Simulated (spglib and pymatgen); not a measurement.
# Tb(BC)₂ in P4/mbm

Space group P4/mbm (No. 127); a = b = 5.3370 Å, c = 3.6044 Å, α = β = γ = 90.00°

```json
[
 {"atom": "Tb", "site": "2a", "symmetry": "4/m..", "x": "0.0000", "y": "0.0000", "z": "0.0000"},
 {"atom": "B", "site": "4h", "symmetry": "m.2m", "x": "0.1365", "y": "0.3635", "z": "0.5000"},
 {"atom": "C", "site": "4h", "symmetry": "m.2m", "x": "0.3379", "y": "0.1621", "z": "0.5000"}
]
```

Task: Describe the stacking of atomic layers parallel to (110) and the surface mesh of an ideal cut.

Result: Surface mesh 3.604 Å × 7.548 Å, angle 90.0°, area 27.20 Å². The stacking repeats (up to a lateral shift) every 3.774 Å. Layers (atoms within 0.1 Å grouped), per mesh:

| layer | height (Å) | atoms | gap to next (Å) |
|---|---|---|---|
| 1 | 0.00 | B2 C2 | 1.03 |
| 2 | 1.03 | B | 0.19 |
| 3 | 1.22 | C | 0.66 |
| 4 | 1.89 | Tb2 | 0.66 |
| 5 | 2.55 | C | 0.19 |
| 6 | 2.74 | B | 1.03 |

The structure is the DFT-relaxed one (GGA, GGA+U or r2SCAN) of Materials Project entry mp-10854. Worked out with spglib and pymatgen to 0.01 Å.
